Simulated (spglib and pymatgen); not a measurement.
CaLaTaFeO₆ in Pc

```cif
data_Ca2Fe2La2O12Ta2
_chemical_formula_sum 'Ca2 La2 Ta2 Fe2 O12'
_space_group_name_H-M_alt 'Pc'
_space_group_IT_number 7
_space_group_name_Hall 'P -2yc'
_cell_length_a 5.62090
_cell_length_b 5.82603
_cell_length_c 9.62215
_cell_angle_alpha 90.000
_cell_angle_beta 124.907
_cell_angle_gamma 90.000
loop_
_atom_site_label
_atom_site_type_symbol
_atom_site_symmetry_multiplicity
_atom_site_Wyckoff_symbol
_atom_site_fract_x
_atom_site_fract_y
_atom_site_fract_z
_atom_site_occupancy
Ca1 Ca 2 a 0.76745 0.19340 0.25205 1
La1 La 2 a 0.23350 0.69580 0.24775 1
Ta1 Ta 2 a 0.49905 0.24580 0.49860 1
Fe1 Fe 2 a 0.00045 0.24960 0.00025 1
O1 O 2 a 0.35810 0.27970 0.25550 1
O2 O 2 a 0.16210 0.43530 0.45080 1
O3 O 2 a 0.73710 0.46610 0.05330 1
O4 O 2 a 0.64670 0.21530 0.74465 1
O5 O 2 a 0.83630 0.05770 0.54950 1
O6 O 2 a 0.25910 0.03680 0.94745 1
```

How many optical modes are there at Γ, of which symmetry, and which show in IR and Raman spectra?

Point group m, 20 atoms in the primitive cell, 60 modes. Γ = 30A' + 30A''. Acoustic: 2A' + A''. IR active: 28A' + 29A''. Raman active: 28A' + 29A''. Silent: none. (Labels as in phonopy's character tables, standard setting.)

Structure: Materials Project mp-1043970, relaxed with DFT. By spglib and pymatgen, symprec 0.01 Å.
